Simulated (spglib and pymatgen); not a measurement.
Space group P-1 (No. 2); a = 5.2935 Å, b = 5.4486 Å, c = 7.0558 Å, α = 105.84°, β = 105.72°, γ = 103.04°

```
atom  site  symmetry       x       y       z
----  ----  --------  ------  ------  ------
Li      2i         1  0.2877  0.1866  0.2668
Mn      1c        -1  0.0000  0.5000  0.0000
Mn      1g        -1  0.0000  0.5000  0.5000
As      2i         1  0.3135  0.1587  0.7612
O       2i         1  0.3696  0.7025  0.0378
O       2i         1  0.6822  0.1634  0.3525
O       2i         1  0.2530  0.2979  0.5668
O       2i         1  0.0652  0.1572  0.8780
O       2i         1  0.1115  0.4643  0.2642
```

Q: List all atoms of the conventional cell.

A: 16 atoms, in fractional coordinates:

```
atom       x       y       z
----  ------  ------  ------
Li    0.2877  0.1866  0.2668
Li    0.7123  0.8134  0.7332
Mn    0.0000  0.5000  0.0000
Mn    0.0000  0.5000  0.5000
As    0.3135  0.1587  0.7612
As    0.6865  0.8413  0.2388
O     0.3696  0.7025  0.0378
O     0.6304  0.2975  0.9622
O     0.3178  0.8366  0.6475
O     0.6822  0.1634  0.3525
O     0.2530  0.2979  0.5668
O     0.7470  0.7021  0.4332
O     0.0652  0.1572  0.8780
O     0.9348  0.8428  0.1220
O     0.1115  0.4643  0.2642
O     0.8885  0.5357  0.7358
```

The structure is the DFT-relaxed one (GGA, GGA+U or r2SCAN) of Materials Project entry mp-1105934. (spglib and pymatgen; tolerance 0.01 Å.)
